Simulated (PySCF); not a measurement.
Gas-phase reaction: SbH₃ + 6 CH ⇌ Sb(CH₃)₃ + 3 C

Energies from PySCF, thermal terms from the rigid-rotor harmonic-oscillator model, ideal gas at 1 bar. † marks an energy on the PBE0/def2-TZVP geometry and frequencies; other levels use their own. Open shells (unrestricted): CH (multiplicity 2, electronic degeneracy 4), C (multiplicity 3, electronic degeneracy 9); the rest are closed-shell singlets. Spin-orbit splitting is ignored; it lowers the true energy and changes the entropy of CH, C. Sb: scalar-relativistic def2 core potential, no spin-orbit coupling. The harmonic model lacks anharmonicity and excited electronic states, which grow with temperature; levels with a mode under 35 cm⁻¹ are left out. Soft modes under 120 cm⁻¹ make the harmonic entropy rough for Sb(CH₃)₃. Warning, spin contamination: CH (PBE/def2-SVP, PBE/def2-TZVP†, PBE0/def2-SVP†, PBE0/def2-TZVP, r2SCAN/def2-TZVP†, ωB97X-V/def2-TZVP†).

```json
[
 {"level": "PBE/def2-SVP", "ΔE electronic, kJ": "-1699", "ΔH°(298 K), kJ": "-1591", "ΔS°(298 K), J/K": "-496", "ΔG°(2500 K), kJ": "-381"},
 {"level": "PBE/def2-TZVP†", "ΔE electronic, kJ": "-1677", "ΔH°(298 K), kJ": "-1565", "ΔS°(298 K), J/K": "-498", "ΔG°(2500 K), kJ": "-345"},
 {"level": "PBE0/def2-SVP†", "ΔE electronic, kJ": "-1702", "ΔH°(298 K), kJ": "-1591", "ΔS°(298 K), J/K": "-498", "ΔG°(2500 K), kJ": "-371"},
 {"level": "PBE0/def2-TZVP", "ΔE electronic, kJ": "-1680", "ΔH°(298 K), kJ": "-1569", "ΔS°(298 K), J/K": "-498", "ΔG°(2500 K), kJ": "-348"},
 {"level": "r2SCAN/def2-TZVP†", "ΔE electronic, kJ": "-1679", "ΔH°(298 K), kJ": "-1568", "ΔS°(298 K), J/K": "-498", "ΔG°(2500 K), kJ": "-348"},
 {"level": "ωB97X-V/def2-TZVP†", "ΔE electronic, kJ": "-1651", "ΔH°(298 K), kJ": "-1540", "ΔS°(298 K), J/K": "-498", "ΔG°(2500 K), kJ": "-320"}
]
```
ΔH° is lowest at PBE0/def2-SVP† and highest at ωB97X-V/def2-TZVP†. No reference value is set beside these.
